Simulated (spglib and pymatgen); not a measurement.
La₃CI₅ structure problem

```cif
data_C2I10La6
_chemical_formula_sum 'La6 C2 I10'
_space_group_name_H-M_alt 'P-1'
_space_group_IT_number 2
_space_group_name_Hall '-P 1'
_cell_length_a 8.08891
_cell_length_b 9.79754
_cell_length_c 9.89184
_cell_angle_alpha 107.358
_cell_angle_beta 97.403
_cell_angle_gamma 105.129
loop_
_atom_site_label
_atom_site_type_symbol
_atom_site_symmetry_multiplicity
_atom_site_Wyckoff_symbol
_atom_site_fract_x
_atom_site_fract_y
_atom_site_fract_z
_atom_site_occupancy
La1 La 2 i 0.37760 0.13900 0.18490 1
La2 La 2 i 0.97080 0.27120 0.07800 1
La3 La 2 i 0.10700 0.04050 0.77340 1
C1 C 2 i 0.08690 0.03090 0.04180 1
I1 I 2 i 0.81470 0.27150 0.36050 1
I2 I 2 i 0.08970 0.37330 0.81680 1
I3 I 2 i 0.26020 0.08800 0.46830 1
I4 I 2 i 0.35180 0.46700 0.27840 1
I5 I 2 i 0.45540 0.80780 0.09200 1
```

Which lines does a powder of this crystal give with Cu Kα radiation (λ = 1.54184 Å)?

Simulated powder pattern, Cu Kα, λ = 1.54184 Å (kinematic, ideal powder, no thermal factors, no anomalous dispersion; the 30 strongest lines at most, above 1 %, up to 2θ = 90°):

```
2θ (°)  I/Imax (%)                hkl
------  ----------  -----------------
9.61            19              (001)
9.97            18              (010)
11.63          7.6              (100)
19.29          8.3              (002)
23.63           12           (-2 1 1)
24.42          9.0           (1 2 -1)
24.45          9.1           (1 -2 2)
24.70          8.9              (012)
26.33          8.2           (1 2 -2)
27.30          100              (201)
27.99          7.0           (-2 2 1)
28.36           80           (1 1 -3)
28.46          8.1           (-2 1 2)
28.72           79           (1 -3 0)
29.98          8.9           (1 -3 2)
33.49          6.9           (1 3 -1)
33.92          7.5           (1 3 -2)
35.05          7.7           (1 -3 3)
39.06           31  (3 1 -2)+(2 -4 1)
39.38           30           (3 -3 1)
40.47           55  (1 -1 4)+(-2 2 3)
40.70           31     (131)+(-3 3 1)
41.13           26           (0 -4 3)
48.34           12           (-4 2 2)
50.04           14           (2 4 -2)
50.11           14           (2 -4 4)
50.65           14              (024)
56.33           13        (402)+(214)
65.24          7.1     (3 -1 5)+(016)
65.38          7.4              (332)
```

Coordinates from mp-568591 of the Materials Project (computed, not measured). By spglib and pymatgen, symprec 0.01 Å.
